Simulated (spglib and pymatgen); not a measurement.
SrPrMnO$_{4}$ structure problem

Space group I4mm (No. 107); a = b = 3.867 Å, c = 12.854 Å, α = β = γ = 90.00°

```csv
atom,site,symmetry,x,y,z
Sr,2a,4mm,0.0000,0.0000,0.6449
Pr,2a,4mm,0.0000,0.0000,0.3584
Mn,2a,4mm,0.0000,0.0000,0.0034
O,2a,4mm,0.0000,0.0000,0.8325
O,2a,4mm,0.0000,0.0000,0.1759
O,4b,2mm.,0.0000,0.5000,0.4925
```

Task: Compute the powder pattern for Cu Kα radiation (λ = 1.54184 Å).

Result: Simulated powder pattern, Cu Kα, λ = 1.54184 Å (kinematic, ideal powder, no thermal factors, no anomalous dispersion; the 30 strongest lines at most, above 1 %, up to 2θ = 90°):

```tsv
2θ (°)	d (Å)	I/Imax (%)	hkl
13.78	6.427	11	(002)
24.03	3.703	23	(101)
27.76	3.213	10	(004)
31.16	2.871	100	(103)
32.75	2.734	67	(110)
35.69	2.516	5.7	(112)
42.18	2.142	14	(006)
42.21	2.141	14	(105)
43.46	2.082	29	(114)
47.00	1.933	35	(200)
53.46	1.714	5.9	(211)
54.41	1.686	17	(116)
55.39	1.659	10	(107)
55.47	1.657	6.7	(204)
57.35	1.607	3.4	(008)
57.47	1.604	36	(213)
64.97	1.435	14	(206)
65.00	1.435	7.0	(215)
67.63	1.385	4.7	(118)
68.65	1.367	10	(220)
75.52	1.259	8.5	(217)
75.59	1.258	2.9	(224)
77.20	1.236	5.5	(208)
77.30	1.234	7.5	(303)
78.17	1.223	10	(310)
83.02	1.163	3.8	(1 1 10)
83.97	1.152	6.5	(226)
84.84	1.143	7.7	(314)
87.14	1.119	7.5	(1 0 11)
88.87	1.101	2.0	(219)
```

The structure is the DFT-relaxed one (GGA, GGA+U or r2SCAN) of Materials Project entry mp-1217972. (spglib and pymatgen; tolerance 0.01 Å.)
